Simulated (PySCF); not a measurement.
Gas-phase reaction: 2 H3SiSiCl3 → 3 SiHCl2 + SiH2 + H

Method: PySCF energies plus ideal-gas RRHO corrections (1 bar). † marks an energy on the PBE0/def2-TZVP geometry and frequencies; other levels use their own. 6-31G* has spherical d functions here. Open shells (unrestricted): SiHCl2 (multiplicity 2), H (multiplicity 2); the rest are closed-shell singlets. B3LYP is the form with VWN-RPA correlation. H3SiSiCl3, SiHCl2: computed as isolated molecules; such fragments, hydroxides, amides, oligomers or adducts are transient or little studied in the gas. The harmonic model lacks anharmonicity and excited electronic states, which grow with temperature; levels with a mode under 35 cm⁻¹ are left out. Internal rotation in H3SiSiCl3 is treated as a harmonic vibration of one conformer, which makes the entropy rough.

ΔH° and ΔS° at 298 K: B3LYP/def2-TZVP† 871 kJ, 459 J/K; BLYP/def2-TZVP† 833 kJ, 459 J/K; HF/6-31G* 731 kJ, 470 J/K; M06-2X/def2-TZVP† 901 kJ, 459 J/K.

Question: With the heat capacities included, give log10 K (1 bar) at 600, 800, 1600, 2000, 2500 K from B3LYP/def2-TZVP†, BLYP/def2-TZVP†, HF/6-31G*, M06-2X/def2-TZVP†.

Answer: 
| T (K) | B3LYP/def2-TZVP† | BLYP/def2-TZVP† | HF/6-31G* | M06-2X/def2-TZVP† |
|---|---|---|---|---|
| 600 | -51.9 | -48.7 | -39.2 | -54.6 |
| 800 | -33.1 | -30.7 | -23.4 | -35.1 |
| 1600 | -5.3 | -4.0 | -0.1 | -6.3 |
| 2000 | 0.1 | 1.1 | 4.4 | -0.6 |
| 2500 | 4.4 | 5.2 | 8.0 | 3.8 |
